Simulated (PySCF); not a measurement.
Gas-phase reaction: Al2O2 + 2 AlCl3 ⇌ 2 Al2O + 6 Cl

Method: PySCF energies (xtb for GFN2) plus ideal-gas RRHO corrections (1 bar). 'Table' is the NASA 1993 thermochemical table (part measured, part estimated). After a fit of one offset per element over all species, the range-separated, M06-2X, PBE0/def2-QZVP and CCSD(T)/def2-TZVPP enthalpies, where run, lie to one side of the table for Al2O2 (+36 kJ/mol), Al2O (-34 kJ/mol): a fault of the table's entry, another state or a shared error of the levels is possible; this was not checked at source. S°(298 K) at PBE0/def2-TZVP differs from the NASA 1993 table for Al2O2 (-11 J/mol/K), Al2O (+6 J/mol/K); whether the harmonic model or the table's entry is off was not settled. † marks an energy on the PBE0/def2-TZVP geometry and frequencies; other levels use their own. Open shells (unrestricted): Cl (multiplicity 2, electronic degeneracy 6); the rest are closed-shell singlets. GFN2 has no spin-polarisation term. Spin-orbit splitting is ignored; it lowers the true energy and changes the entropy of Cl. The harmonic model lacks anharmonicity and excited electronic states, which grow with temperature; levels with a mode under 35 cm⁻¹ are left out. Strong static correlation: Al2O2. Soft modes under 120 cm⁻¹ make the harmonic entropy rough for Al2O. The table's entry may be an old estimate for Al2O2, AlCl3, Al2O (not checked at source).

log10 K (1 bar standard state):

```json
[
 {"T (K)": "600", "table": "-143.4", "BLYP/def2-TZVP†": "-128.8", "GFN2-xTB": "-161.3", "M06-2X/def2-TZVP†": "-136.6"},
 {"T (K)": "1600", "table": "-34.0", "BLYP/def2-TZVP†": "-27.4", "GFN2-xTB": "-40.4", "M06-2X/def2-TZVP†": "-30.3"},
 {"T (K)": "1800", "table": "-26.7", "BLYP/def2-TZVP†": "-20.6", "GFN2-xTB": "-32.3", "M06-2X/def2-TZVP†": "-23.2"},
 {"T (K)": "2000", "table": "-20.8", "BLYP/def2-TZVP†": "-15.2", "GFN2-xTB": "-25.9", "M06-2X/def2-TZVP†": "-17.5"},
 {"T (K)": "2500", "table": "-10.3", "BLYP/def2-TZVP†": "-5.4", "GFN2-xTB": "-14.2", "M06-2X/def2-TZVP†": "-7.3"}
]
```
Ten kJ in ΔG° is worth 0.87 decades in K at 600 K and 0.21 at 2500 K.
